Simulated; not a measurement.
Si(H)2(I)2 anion (H2I2Si), SMILES [SiH2](I)I (connectivity only; charge and spin as stated), charge -1, multiplicity 2.

Coordinates come from a PBE0-D3(BJ)/def2-SVPD optimisation. The multiplicity is an assumed one; other spin states were not compared. The isomer is the one that the SMILES or the coordinates give; other isomers of the formula were not compared. The def2 effective core potentials stand for the cores of I; spin–orbit coupling is left out.

Two levels are set side by side: PBE/def2-SVPD and ωB97X-V/def2-SVPD. Energy differences of separate SCF runs at the same geometry; the states with an electron removed or added have multiplicity 1. Differences are taken from unrounded values.

| quantity | PBE |
|---|---|
| vertical ionisation energy (eV) | 2.66 |

### Question
These are the PBE values. What does ωB97X-V give? (Estimate from the structure and the level; the computed values follow.)

### Answer

```tsv
quantity	ωB97X-V	PBE minus ωB97X-V
vertical ionisation energy (eV)	2.86	-0.21
```
